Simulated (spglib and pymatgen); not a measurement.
**ZrSnRh in P-62c**

Space group P-62c (No. 190); a = 7.361 Å, b = 7.361 Å, c = 7.296 Å, α = 90.00°, β = 90.00°, γ = 120.00°

| atom | site | symmetry | x | y | z |
|---|---|---|---|---|---|
| Zr | 6h | m.. | 0.6111 | 0.0169 | 0.2500 |
| Sn | 6g | .2. | 0.0000 | 0.2697 | 0.0000 |
| Rh | 4f | 3.. | 0.3333 | 0.6667 | 0.0356 |
| Rh | 2b | -6.. | 0.0000 | 0.0000 | 0.2500 |

**Question.** Generate every atomic position in the conventional cell.

**Answer.** 18 atoms, in fractional coordinates:

| atom | x | y | z |
|---|---|---|---|
| Zr | 0.0169 | 0.6111 | 0.7500 |
| Zr | 0.3889 | 0.4058 | 0.7500 |
| Zr | 0.4058 | 0.3889 | 0.2500 |
| Zr | 0.5942 | 0.9831 | 0.7500 |
| Zr | 0.6111 | 0.0169 | 0.2500 |
| Zr | 0.9831 | 0.5942 | 0.2500 |
| Sn | 0.0000 | 0.2697 | 0.0000 |
| Sn | 0.0000 | 0.2697 | 0.5000 |
| Sn | 0.2697 | 0.0000 | 0.0000 |
| Sn | 0.2697 | 0.0000 | 0.5000 |
| Sn | 0.7303 | 0.7303 | 0.0000 |
| Sn | 0.7303 | 0.7303 | 0.5000 |
| Rh | 0.3333 | 0.6667 | 0.0356 |
| Rh | 0.3333 | 0.6667 | 0.4644 |
| Rh | 0.6667 | 0.3333 | 0.5356 |
| Rh | 0.6667 | 0.3333 | 0.9644 |
| Rh | 0.0000 | 0.0000 | 0.2500 |
| Rh | 0.0000 | 0.0000 | 0.7500 |

Coordinates from mp-4667 of the Materials Project (computed, not measured). Worked out with spglib and pymatgen to 0.01 Å.
